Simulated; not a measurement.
# The black phosphorene bilayer (AB) between two gates, part 3 of 4

Wanted: Fermi level and gate voltage of the black phosphorene bilayer (AB) as it is charged.

Plane-wave DFT, PBE-D3(BJ), built-in PAW.

So far, potential beyond the upper barrier and gate, less the barrier, from the Fermi level (eV): step 3 (gated layer, added electrons 0) 4.33; step 4 (gated layer, added electrons 3×10¹³ per cm²) 3.18.

## (8) Gated layer, added electrons 15×10¹³ per cm²

File input.yaml:

```yaml
crystal:
  lattice:
    - [4.3201099683, 0.0, 0.0]
    - [0.0, 3.3061793979, 0.0]
    - [0.0, 0.0, 44.9381343279]
  atoms:
    - { symbol: P, position: [0.0794160331, 0.0, 0.4194655671] }
    - { symbol: P, position: [0.4226890136, 0.5, 0.4194773993] }
    - { symbol: P, position: [0.9233986247, 0.0, 0.4671880252] }
    - { symbol: P, position: [0.5786526802, 0.5, 0.4672020777] }
    - { symbol: P, position: [0.0766013753, 0.5, 0.5328119748] }
    - { symbol: P, position: [0.4213473198, 0.0, 0.5327979223] }
    - { symbol: P, position: [0.9205839669, 0.5, 0.5805344329] }
    - { symbol: P, position: [0.5773109864, 0.0, 0.5805226007] }
  periodic: [true, true, false]
  symmetry: { detect: true }
total_charge: -0.214246
kpoints:
  mp_grid: { grid: [24, 32, 1] }
  band_path:
    path:
      - [0, 0, 0]
      - [0.5, 0, 0]
      - [0.5, 0.5, 0]
      - [0, 0, 0]
      - [0, 0.5, 0]
      - [0.5, 0.5, 0]
    npoints: 16
hamiltonian:
  xc: pbe
  dispersion: d3bj
scf:
  occupations: { method: fermi_dirac, width: 0.05 }
  convergence: { dr2_threshold: 1.0e-10 }
output:
  forces: true
  eigenvalues: true
  dos: { projected: true, e_range: [-3, 3], de: 0.01 }
  write_potential: true
  write_density: true
  volumetric_format: npy
  elf: true
external_charges:
  - { charge: 0, barrier: 10, axis: 3, height: 29.588, sigma: 0.25 }
  - { charge: 0.107123, axis: 3, height: 31.088, sigma: 0.5 }
  - { charge: 0, barrier: 10, axis: 3, height: 15.35, sigma: 0.25 }
  - { charge: 0.107123, axis: 3, height: 13.85, sigma: 0.5 }
```

The run is started by

```console
> dft run input.yaml --threads 4 --pin off --max-ram 6144MiB --backend cpu --events-out ev --progress --plain --runs-dir out
```

Numbers of over 12 decimals in the logs are rounded to 6 here.

Log:

```text
[...]
Crystal: 8 atoms, lattice volume = 641.854 Å³
Basis set: ecut = 420 eV, 12551 PW (Γ), exchange–correlation on 60×48×640 points (8 copies of the dense FFT grid, shifted against one another)
Bands: 29, of which v1, the nominal top of the filled ones, is band 20 counted from 1 (19 counted from 0)
Symmetry: 4 space group operations
[...]
k-points: 221 of 768
[...]
--- Band table (eV; the first three rows and the last of 221) ---
  k-point 0: bands = [... 16 lower, -1.8397, -1.7156, -0.4956, 0.4616, 0.4951, 1.2290, 1.3161, 1.6079, ... 5 higher]
  k-point 1: bands = [... 16 lower, -1.8320, -1.7985, -0.4839, 0.4723, 0.4880, 1.2386, 1.4205, 1.7066, ... 5 higher]
  k-point 2: bands = [... 16 lower, -2.0176, -1.8091, -0.4603, 0.4591, 0.5046, 1.2668, 1.7186, 1.9894, ... 5 higher]
  k-point 220: bands = [... 16 lower, -1.5777, -1.5777, -1.5696, -1.5696, 2.3745, 2.3745, 2.3835, 2.3835, ... 5 higher]
[key lines of the parts left out:]
SCF converged after 11 iterations
Free energy (F): -6048.134445 eV
Fermi energy:    0.879678 eV
```

Elapsed: 3.8 min, on 4 threads of Arm Neoverse V1, shared host; peak memory 3.5 GiB; 15 min of CPU time.

Against the uncharged case this takes +5.21 V.

## (9) Gated layer, added electrons -15×10¹³ per cm²

Changes to input.yaml since step 8:

```diff
@@ -16,3 +16,3 @@
   symmetry: { detect: true }
-total_charge: -0.214246
+total_charge: 0.214246
 kpoints:
@@ -44,4 +44,4 @@
   - { charge: 0, barrier: 10, axis: 3, height: 29.588, sigma: 0.25 }
-  - { charge: 0.107123, axis: 3, height: 31.088, sigma: 0.5 }
+  - { charge: -0.107123, axis: 3, height: 31.088, sigma: 0.5 }
   - { charge: 0, barrier: 10, axis: 3, height: 15.35, sigma: 0.25 }
-  - { charge: 0.107123, axis: 3, height: 13.85, sigma: 0.5 }
+  - { charge: -0.107123, axis: 3, height: 13.85, sigma: 0.5 }
```

Log:

```text
[...]
Crystal: 8 atoms, lattice volume = 641.854 Å³
Basis set: ecut = 420 eV, 12551 PW (Γ), exchange–correlation on 60×48×640 points (8 copies of the dense FFT grid, shifted against one another)
Bands: 28, of which v1, the nominal top of the filled ones, is band 20 counted from 1 (19 counted from 0)
Symmetry: 4 space group operations
[...]
k-points: 221 of 768
[...]
k-point 0: bands = [... 16 lower, -11.7936, -11.7557, -10.4880, -9.4992, -9.2817, -8.7701, -8.6682, -8.4357, ... 4 higher]
  k-point 1: bands = [... 16 lower, -11.8760, -11.7483, -10.4756, -9.5062, -9.2713, -8.6663, -8.6591, -8.3385, ... 4 higher]
  k-point 2: bands = [... 16 lower, -12.0941, -11.7263, -10.4500, -9.5356, -9.2401, -8.6328, -8.3693, -8.0592, ... 4 higher]
  k-point 220: bands = [... 16 lower, -11.5513, -11.5513, -11.5433, -11.5433, -7.5383, -7.5383, -7.5286, -7.5286, ... 4 higher]
[key lines of the parts left out:]
SCF converged after 11 iterations
Free energy (F): -6046.221272 eV
Fermi energy:    -10.101772 eV
```

Run time: 3.8 min. Hardware: 4 threads; peak memory 3.4 GiB.

Against the uncharged case this takes -5.77 V.

## (10) The series together

This step: plane-wave DFT, PBE-D3(BJ), built-in PAW; charging by gates.

The potential behind each gate is read from every run and counted from the uncharged case.

Voltage on the gate against the layer's Fermi level, from the uncharged case, mean of the two gates. Table of gate voltage by added electrons:

| added electrons (10¹³ per cm²) | gate voltage (V) |
| --- | --- |
| -15.0 | -5.77 |
| -8.0 | -3.17 |
| -3.0 | -1.24 |
| 0.0 | 0 |
| 3.0 | 1.15 |
| 8.0 | 2.89 |
| 15.0 | 5.21 |

Charge step over voltage step between neighbouring densities. Table of total capacitance by added electrons:

| added electrons (10¹³ per cm²) | total capacitance (µF/cm²) |
| --- | --- |
| -11.50 | 4.32 |
| -5.50 | 4.15 |
| -1.50 | 3.87 |
| 1.50 | 4.17 |
| 5.50 | 4.61 |
| 11.50 | 4.84 |

By hand: 10¹³ electrons per cm² are 0.001 e/Å², which by Gauss's law end a field of 0.181 V/Å. At 15×10¹³ holes per cm², shared by two gates, the field towards a gate is 1.357 V/Å, which over the 5 Å from the outer atoms would drop 6.79 V; the run needs 5.77 V.

## (11) Relaxing the charged layer, added electrons -15×10¹³ per cm²

This step: plane-wave DFT, PBE-D3(BJ), built-in PAW.

The charge changes the bonds and the gates pull on the outer atoms, so the atoms are relaxed, with one height held.

input.yaml, the sections that differ from step 9:

```yaml
kpoints:
  mp_grid: { grid: [12, 16, 1] }
scf:
  occupations: { method: fermi_dirac, width: 0.05 }
  convergence: { dr2_threshold: 1.0e-09 }
relax:
  f_tol: 0.003
  max_steps: 50
  constraints: [{ site: 4, fix: z }]
output:
  write_potential: true
  write_density: true
  volumetric_format: npy
# crystal, total_charge, hamiltonian, external_charges: as in step 9
```

Log:

```text
Warning: crystal.symmetry: narrowed to the stabiliser of the relax constraints — unitary ops 4 → 2; lowered at sites 2, 4 (the operations that carried what is held of a site onto what its image site leaves free; the constrained walk keeps no symmetry that its constraints do not admit)
[...]
Crystal: 8 atoms, lattice volume = 641.854 Å³
Basis set: ecut = 420 eV, 12551 PW (Γ), exchange–correlation on 60×48×640 points (8 copies of the dense FFT grid, shifted against one another)
Bands: 28, of which v1, the nominal top of the filled ones, is band 20 counted from 1 (19 counted from 0)
Symmetry: 2 space group operations
k-points: 63 of 192 (time reversal used)
[...]
SCF iter   1: F=—  HF=-6046.539592 eV  |F-HF|=—  |Δ(HF+E_count)|=         —  Δρ=1.88e-2  dr2=1.56e0  ethr=3.10e-3  ⟨swp⟩=16.6  Hψ=19284  notcnv=0
[...]
SCF iter  10: F=-6046.222218 eV  HF=-6046.222218 eV  |F-HF|=3.38e-9  |Δ(HF+E_count)|=   1.07e-8  Δρ=2.63e-7  dr2=3.20e-10  ethr=2.51e-12  ⟨swp⟩=12.1  Hψ=19479  notcnv=0
SCF 1 converged in 10 iterations: F = -6046.222218 eV  dr2 = 3.20e-10
[...]
relax step   1: F+E_penalty+E_count = -6046.22221831 eV  Δ(F+E_penalty+E_count) = +0.000e0 eV  max|allowed force component| = 5.117e-2 eV/Å  Δτ_max = 0.0000 Å  (10 SCF iters, accepted)
[...]
SCF iter   8: F=-6046.222795 eV  HF=-6046.222795 eV  |F-HF|=1.92e-9  |Δ(HF+E_count)|=   5.20e-9  Δρ=2.07e-7  dr2=7.13e-10  ethr=2.51e-12  ⟨swp⟩=14.6  Hψ=17698  notcnv=0
SCF 2 converged in 8 iterations: F = -6046.222795 eV  dr2 = 7.13e-10
relax step   2: F+E_penalty+E_count = -6046.22279495 eV  Δ(F+E_penalty+E_count) = -5.766e-4 eV  max|allowed force component| = 2.616e-2 eV/Å  Δτ_max = 0.0132 Å  (8 SCF iters, accepted)
SCF iter   1: F=—  HF=-6046.222962 eV  |F-HF|=—  |Δ(HF+E_count)|=         —  Δρ=4.98e-4  dr2=1.76e-3  ethr=2.90e-5  ⟨swp⟩=4.8  Hψ=6561  notcnv=0  defer=149
[...]
SCF iter   8: F=-6046.222892 eV  HF=-6046.222892 eV  |F-HF|=2.96e-9  |Δ(HF+E_count)|=   7.30e-9  Δρ=2.25e-7  dr2=4.17e-10  ethr=2.51e-12  ⟨swp⟩=14.6  Hψ=17815  notcnv=0
SCF 3 converged in 8 iterations: F = -6046.222892 eV  dr2 = 4.17e-10
[...]
relax step   3: F+E_penalty+E_count = -6046.22289233 eV  Δ(F+E_penalty+E_count) = -9.738e-5 eV  max|allowed force component| = 1.075e-2 eV/Å  Δτ_max = 0.0168 Å  (8 SCF iters, accepted)
[...]
relax step   4: F+E_penalty+E_count = -6046.22292899 eV  Δ(F+E_penalty+E_count) = -3.666e-5 eV  max|allowed force component| = 7.527e-3 eV/Å  Δτ_max = 0.0085 Å  (8 SCF iters, accepted)
SCF iter   1: F=—  HF=-6046.222927 eV  |F-HF|=—  |Δ(HF+E_count)|=         —  Δρ=7.03e-5  dr2=2.92e-5  ethr=7.91e-7  ⟨swp⟩=4.0  Hψ=5462  notcnv=0  defer=149
[...]
SCF iter   6: F=-6046.222958 eV  HF=-6046.222958 eV  |F-HF|=1.88e-9  |Δ(HF+E_count)|=   2.67e-9  Δρ=2.00e-7  dr2=7.53e-10  ethr=2.51e-12  ⟨swp⟩=12.4  Hψ=19554  notcnv=0
SCF 5 converged in 6 iterations: F = -6046.222958 eV  dr2 = 7.53e-10
[...]
relax step   5: F+E_penalty+E_count = -6046.22295776 eV  Δ(F+E_penalty+E_count) = -2.878e-5 eV  max|allowed force component| = 2.417e-4 eV/Å  Δτ_max = 0.0023 Å  (6 SCF iters, accepted)
[...]
the band table was solved once a step of the walk had ended and its energy, with any forces and stress, was formed, with the checks that follow a solve (15895 applications of the Hamiltonian). They found nothing against the state; the energy, forces and stress were not computed again (output.eigenvalues in the input reference)
SCF converged after 6 iterations
Free energy (F): -6046.222958 eV
[...]
Internal energy: -6046.216978 eV  (E = F + TS)
E sigma→0 (E₀):  -6046.219968 eV
Entropy (-TS):   -0.005980 eV (-0.748 meV/atom)
Fermi energy:    -10.077407 eV
[...]
--- Forces (eV/Å), atoms and charges each counted from 1 ---
  atom   1  P     -0.00011295     0.00000000    -0.00008471
  atom   2  P      0.00002980     0.00000000    -0.00006549
  atom   3  P      0.00014260     0.00000000     0.00006048
  atom   4  P      0.00009424     0.00000000    -0.00022161
  atom   5  P      0.00002151     0.00000000     0.00077783
  atom   6  P     -0.00008845     0.00000000    -0.00024174
  atom   7  P      0.00000486     0.00000000    -0.00000779
  atom   8  P     -0.00009124     0.00000000    -0.00020718
  external charge   1     0.00000000     0.00000000     0.00573087
  external charge   2     0.00000000     0.00000000    -0.07269163
  external charge   3     0.00000000     0.00000000    -0.00573336
  external charge   4     0.00000000     0.00000000     0.07269163
  max |Σ_I F_I| component, the external charges' with the atoms': 7.31e-6 eV/Å
--- Band table (eV; the first three rows and the last of 63) ---
  k-point 0: bands = [... 16 lower, -11.7913, -11.7485, -10.4679, -9.4811, -9.2957, -8.7540, -8.6866, -8.4170, ... 4 higher]
  k-point 1: bands = [... 16 lower, -12.0906, -11.7191, -10.4304, -9.5182, -9.2542, -8.6510, -8.3524, -8.0399, ... 4 higher]
  k-point 2: bands = [... 16 lower, -12.1653, -11.6376, -10.4090, -9.6831, -9.1322, -8.5601, -7.4911, -7.3351, ... 4 higher]
  k-point 62: bands = [... 16 lower, -11.5385, -11.5385, -11.5379, -11.5378, -7.5429, -7.5428, -7.5422, -7.5422, ... 4 higher]
--- Relaxed structure (5 steps of the walk, 5 accepted, 0 SCFs on fresh bases) ---
  F+E_penalty+E_count = -6046.22295776 eV   max|allowed force component| = 2.417e-4 eV/Å
  cell:  # Å, volume = 641.8540 Å³
    - [4.3201099683, 0.0, 0.0]
    - [0.0, 3.3061793979, 0.0]
    - [0.0, 0.0, 44.9381343279]
  atoms:
    - { symbol: P, position: [0.078218, 0.0, 0.419318] }
    - { symbol: P, position: [0.421648, 0.500000, 0.419318] }
    - { symbol: P, position: [0.922008, 0.0, 0.467178] }
    - { symbol: P, position: [0.577848, 0.500000, 0.467179] }
    - { symbol: P, position: [0.077987, 0.500000, 0.532812] }
    - { symbol: P, position: [0.422150, 0.0, 0.532818] }
    - { symbol: P, position: [0.921787, 0.500000, 0.580674] }
    - { symbol: P, position: [0.578355, 0.0, 0.580679] }
```

Elapsed: 2.5 min, on 4 threads; peak memory 1.4 GiB; 10 min of CPU time.

The steps of the relaxation:

| step | energy less that of the first step (eV) | largest force component (eV/Å) |
| --- | --- | --- |
| 1 | 0.0000 | 0.0512 |
| 2 | -0.0006 | 0.0262 |
| 3 | -0.0007 | 0.0108 |
| 4 | -0.0007 | 0.0075 |
| 5 | -0.0007 | 0.0002 |

Final coordinates:

```xyz
8
Lattice="4.3201 0.0000 0.0000 0.0000 3.3062 0.0000 0.0000 0.0000 44.9381" Properties=species:S:1:pos:R:3
P     0.3379    0.0000   18.8434
P     1.8216    1.6531   18.8434
P     3.9832    0.0000   20.9941
P     2.4964    1.6531   20.9942
P     0.3369    1.6531   23.9436
P     1.8237    0.0000   23.9439
P     3.9822    1.6531   26.0944
P     2.4986    0.0000   26.0946
```

This step gave:

```yaml
energy_at_zero_smearing: -6046.2200 eV
potential_beyond_the_upper_barrier_and_gate_less_the_barrier_from_the_fermi_level: 10.08 eV
```

The relaxation took 5 steps and lowered the energy by 7.4e-4 eV; the largest force on the free atoms ends at 2.4e-4 eV/Å.

## (12) Relaxing the charged layer, added electrons 15×10¹³ per cm²

Changes to input.yaml since step 11:

```diff
@@ -16,3 +16,3 @@
   symmetry: { detect: true }
-total_charge: 0.214246
+total_charge: -0.214246
 kpoints:
@@ -31,5 +31,5 @@
   - { charge: 0, barrier: 10, axis: 3, height: 29.588, sigma: 0.25 }
-  - { charge: -0.107123, axis: 3, height: 31.088, sigma: 0.5 }
+  - { charge: 0.107123, axis: 3, height: 31.088, sigma: 0.5 }
   - { charge: 0, barrier: 10, axis: 3, height: 15.35, sigma: 0.25 }
-  - { charge: -0.107123, axis: 3, height: 13.85, sigma: 0.5 }
+  - { charge: 0.107123, axis: 3, height: 13.85, sigma: 0.5 }
 output:
```

Log:

```text
[...]
Crystal: 8 atoms, lattice volume = 641.854 Å³
Basis set: ecut = 420 eV, 12551 PW (Γ), exchange–correlation on 60×48×640 points (8 copies of the dense FFT grid, shifted against one another)
Bands: 29, of which v1, the nominal top of the filled ones, is band 20 counted from 1 (19 counted from 0)
Symmetry: 2 space group operations
k-points: 63 of 192 (time reversal used)
[...]
SCF iter   1: F=—  HF=-6048.468422 eV  |F-HF|=—  |Δ(HF+E_count)|=         —  Δρ=1.89e-2  dr2=1.60e0  ethr=3.10e-3  ⟨swp⟩=16.3  Hψ=18634  notcnv=0  defer=2
[...]
SCF iter   9: F=-6048.133723 eV  HF=-6048.133723 eV  |F-HF|=8.49e-9  |Δ(HF+E_count)|=   4.13e-8  Δρ=3.11e-7  dr2=7.21e-10  ethr=2.49e-12  ⟨swp⟩=14.9  Hψ=18911  notcnv=0
SCF 1 converged in 9 iterations: F = -6048.133723 eV  dr2 = 7.21e-10
[...]
relax step   1: F+E_penalty+E_count = -6048.13372325 eV  Δ(F+E_penalty+E_count) = +0.000e0 eV  max|allowed force component| = 1.106e-1 eV/Å  Δτ_max = 0.0000 Å  (9 SCF iters, accepted)
[...]
SCF iter   9: F=-6048.136054 eV  HF=-6048.136054 eV  |F-HF|=1.92e-9  |Δ(HF+E_count)|=   5.07e-9  Δρ=1.38e-7  dr2=1.47e-10  ethr=2.49e-12  ⟨swp⟩=12.5  Hψ=15775  notcnv=0
SCF 2 converged in 9 iterations: F = -6048.136054 eV  dr2 = 1.47e-10
[...]
relax step   2: F+E_penalty+E_count = -6048.13605365 eV  Δ(F+E_penalty+E_count) = -2.330e-3 eV  max|allowed force component| = 8.288e-2 eV/Å  Δτ_max = 0.0921 Å  (9 SCF iters, accepted)
SCF iter   1: F=—  HF=-6048.138940 eV  |F-HF|=—  |Δ(HF+E_count)|=         —  Δρ=1.81e-3  dr2=1.33e-2  ethr=3.28e-4  ⟨swp⟩=7.8  Hψ=7818  notcnv=0  defer=88
[...]
SCF iter   8: F=-6048.138077 eV  HF=-6048.138077 eV  |F-HF|=1.44e-9  |Δ(HF+E_count)|=   1.88e-8  Δρ=2.10e-7  dr2=4.54e-10  ethr=2.49e-12  ⟨swp⟩=13.9  Hψ=17642  notcnv=0
SCF 3 converged in 8 iterations: F = -6048.138077 eV  dr2 = 4.54e-10
relax step   3: F+E_penalty+E_count = -6048.13807717 eV  Δ(F+E_penalty+E_count) = -2.024e-3 eV  max|allowed force component| = 2.538e-2 eV/Å  Δτ_max = 0.0644 Å  (8 SCF iters, accepted)
[...]
relax step   4: F+E_penalty+E_count = -6048.13789994 eV  Δ(F+E_penalty+E_count) = +1.772e-4 eV  max|allowed force component| = 3.748e-2 eV/Å  Δτ_max = 0.0084 Å  (7 SCF iters, rejected (line search))
[...]
relax step   5: F+E_penalty+E_count = -6048.13824532 eV  Δ(F+E_penalty+E_count) = -1.682e-4 eV  max|allowed force component| = 6.205e-3 eV/Å  Δτ_max = 0.0041 Å  (7 SCF iters, accepted)
SCF iter   1: F=—  HF=-6048.138252 eV  |F-HF|=—  |Δ(HF+E_count)|=         —  Δρ=1.24e-4  dr2=6.14e-5  ethr=1.80e-6  ⟨swp⟩=4.4  Hψ=5866  notcnv=0  defer=89
[...]
SCF iter   6: F=-6048.138265 eV  HF=-6048.138265 eV  |F-HF|=2.75e-9  |Δ(HF+E_count)|=   8.41e-9  Δρ=1.70e-7  dr2=6.17e-10  ethr=2.49e-12  ⟨swp⟩=13.7  Hψ=17389  notcnv=0
SCF 6 converged in 6 iterations: F = -6048.138265 eV  dr2 = 6.17e-10
relax step   6: F+E_penalty+E_count = -6048.13826486 eV  Δ(F+E_penalty+E_count) = -1.954e-5 eV  max|allowed force component| = 7.355e-4 eV/Å  Δτ_max = 0.0042 Å  (6 SCF iters, accepted)
[...]
SCF converged after 6 iterations
Free energy (F): -6048.138265 eV
[...]
Internal energy: -6048.129412 eV  (E = F + TS)
E sigma→0 (E₀):  -6048.133838 eV
Entropy (-TS):   -0.008853 eV (-1.107 meV/atom)
Fermi energy:    0.816913 eV
[...]
--- Forces (eV/Å), atoms and charges each counted from 1 ---
  atom   1  P     -0.00039025     0.00000000    -0.00013520
  atom   2  P      0.00023821     0.00000000    -0.00014885
  atom   3  P     -0.00012421     0.00000000    -0.00073549
  atom   4  P      0.00012701     0.00000000    -0.00068779
  atom   5  P      0.00020325     0.00000000     0.00370781
  atom   6  P     -0.00017449     0.00000000    -0.00005987
  atom   7  P      0.00036672     0.00000000    -0.00013676
  atom   8  P     -0.00024698     0.00000000    -0.00005171
  external charge   1     0.00000000     0.00000000     0.03069563
  external charge   2     0.00000000     0.00000000    -0.07267101
  external charge   3     0.00000000     0.00000000    -0.03244297
  external charge   4     0.00000000     0.00000000     0.07267017
  max |Σ_I F_I| component, the external charges' with the atoms': 3.96e-6 eV/Å
--- Band table (eV; the first three rows and the last of 63) ---
  k-point 0: bands = [... 16 lower, -1.9130, -1.7381, -0.5038, 0.3538, 0.4484, 1.1410, 1.3319, 1.6023, ... 5 higher]
  k-point 1: bands = [... 16 lower, -2.0375, -1.8821, -0.4716, 0.3969, 0.4123, 1.1794, 1.7356, 1.9863, ... 5 higher]
  k-point 2: bands = [... 16 lower, -2.2349, -1.7956, -0.4580, 0.2558, 0.5247, 1.2859, 2.5477, 2.7552, ... 5 higher]
  k-point 62: bands = [... 16 lower, -1.6200, -1.6199, -1.6167, -1.6164, 2.3024, 2.3026, 2.3068, 2.3070, ... 5 higher]
--- Relaxed structure (6 steps of the walk, 5 accepted, 0 SCFs on fresh bases) ---
  F+E_penalty+E_count = -6048.13826486 eV   max|allowed force component| = 7.355e-4 eV/Å
  cell:  # Å, volume = 641.8540 Å³
    - [4.3201099683, 0.0, 0.0]
    - [0.0, 3.3061793979, 0.0]
    - [0.0, 0.0, 44.9381343279]
  atoms:
    - { symbol: P, position: [0.078808, 0.0, 0.418502] }
    - { symbol: P, position: [0.422187, 0.500000, 0.418511] }
    - { symbol: P, position: [0.923696, 0.0, 0.466575] }
    - { symbol: P, position: [0.577259, 0.500000, 0.466585] }
    - { symbol: P, position: [0.076305, 0.500000, 0.532812] }
    - { symbol: P, position: [0.422737, 0.0, 0.532822] }
    - { symbol: P, position: [0.921192, 0.500000, 0.580892] }
    - { symbol: P, position: [0.577817, 0.0, 0.580898] }
```

It took 3.2 min on 4 threads; peak memory 1.4 GiB.

Relaxation path:

| step | energy less that of the first step (eV) | largest force component (eV/Å) |
| --- | --- | --- |
| 1 | 0.0000 | 0.1106 |
| 2 | -0.0023 | 0.0829 |
| 3 | -0.0044 | 0.0254 |
| 4 | -0.0042 | 0.0375 |
| 5 | -0.0045 | 0.0062 |
| 6 | -0.0045 | 0.0007 |

Relaxation step 4 was tried and not accepted.

The atoms that moved most (Å):

| atom | dx | dy | dz | length |
| --- | --- | --- | --- | --- |
| P2 | -0.002 | 0.000 | -0.043 | 0.043 |
| P1 | -0.003 | 0.000 | -0.043 | 0.043 |
| P4 | -0.006 | 0.000 | -0.028 | 0.028 |
| P3 | 0.001 | 0.000 | -0.028 | 0.028 |
| P8 | 0.002 | 0.000 | 0.017 | 0.017 |
| P7 | 0.003 | 0.000 | 0.016 | 0.016 |
| P6 | 0.006 | 0.000 | 0.001 | 0.006 |

Final coordinates:

```cif
data_structure
_symmetry_space_group_name_H-M 'P 1'
_symmetry_Int_Tables_number 1
_cell_length_a 4.3201
_cell_length_b 3.3062
_cell_length_c 44.9381
_cell_angle_alpha 90.000
_cell_angle_beta 90.000
_cell_angle_gamma 90.000
_cell_volume 641.85
loop_
_atom_site_label
_atom_site_type_symbol
_atom_site_fract_x
_atom_site_fract_y
_atom_site_fract_z
_atom_site_occupancy
P1 P 0.07881 0.00000 0.41850 1
P2 P 0.42219 0.50000 0.41851 1
P3 P 0.92370 0.00000 0.46658 1
P4 P 0.57726 0.50000 0.46658 1
P5 P 0.07630 0.50000 0.53281 1
P6 P 0.42274 0.00000 0.53282 1
P7 P 0.92119 0.50000 0.58089 1
P8 P 0.57782 0.00000 0.58090 1
```

Numbers from this step:

```yaml
energy_at_zero_smearing: -6048.1338 eV
potential_beyond_the_upper_barrier_and_gate_less_the_barrier_from_the_fermi_level: -0.8312 eV
```

The relaxation took 6 steps and lowered the energy by 0.0045 eV; the largest force on the free atoms ends at 7.3e-4 eV/Å.

(Continued in part 4 of 4.)

[Logs are printed without paths, hosts, clocks, repeated set-up lines and the standing remarks that a program may print on its own settings, such as how far it seeks lower states.]

[Hosts, paths, dates, database ids (printed as entryN), source tags and the programs' standing remarks are cut or masked in the printed files.]

[Maps of the electrostatic potential energy from the program leave out the sawtooth potential of an applied field or a dipole correction, so their vacuum need not be flat; planar profiles and work functions include it.]
